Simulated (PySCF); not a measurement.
In(OH)2(NH2) (H₄InNO₂), SMILES [NH2][In]([OH])[OH]. Atoms are numbered in the order given.

```xyz
8

In     0.0170    -0.0101    -0.0015
O     -1.5439    -1.1291    -0.6001
H     -1.6658    -1.9111    -0.0438
O      0.1566     1.7506    -0.9482
H     -0.5566     1.8455    -1.5957
N      1.2632    -0.4400     1.5635
H      2.1314     0.0952     1.5236
H      1.5125    -1.4269     1.6336
```
Charge 0, spin multiplicity 1.

Geometry optimised at B3LYP-D3(BJ)/def2-SVP. The def2 effective core potentials stand for the cores of In; spin–orbit coupling is left out. The values are those of a single conformer.

The numbers are results of B3LYP/def2-TZVP (PySCF), not measurements.

ESP charges are fitted to the potential on shells at 1.4 to 2.0 van der Waals radii. Atomic charges (e):

```json
[
 {"atom": "In1", "Mulliken": "0.93", "ESP fit": "1.04", "Löwdin": "0.42"},
 {"atom": "O2", "Mulliken": "-0.65", "ESP fit": "-0.79", "Löwdin": "-0.33"},
 {"atom": "H3", "Mulliken": "0.30", "ESP fit": "0.39", "Löwdin": "0.16"},
 {"atom": "O4", "Mulliken": "-0.66", "ESP fit": "-0.76", "Löwdin": "-0.33"},
 {"atom": "H5", "Mulliken": "0.31", "ESP fit": "0.40", "Löwdin": "0.16"},
 {"atom": "N6", "Mulliken": "-0.69", "ESP fit": "-0.89", "Löwdin": "-0.40"},
 {"atom": "H7", "Mulliken": "0.23", "ESP fit": "0.33", "Löwdin": "0.16"},
 {"atom": "H8", "Mulliken": "0.23", "ESP fit": "0.28", "Löwdin": "0.15"}
]
```
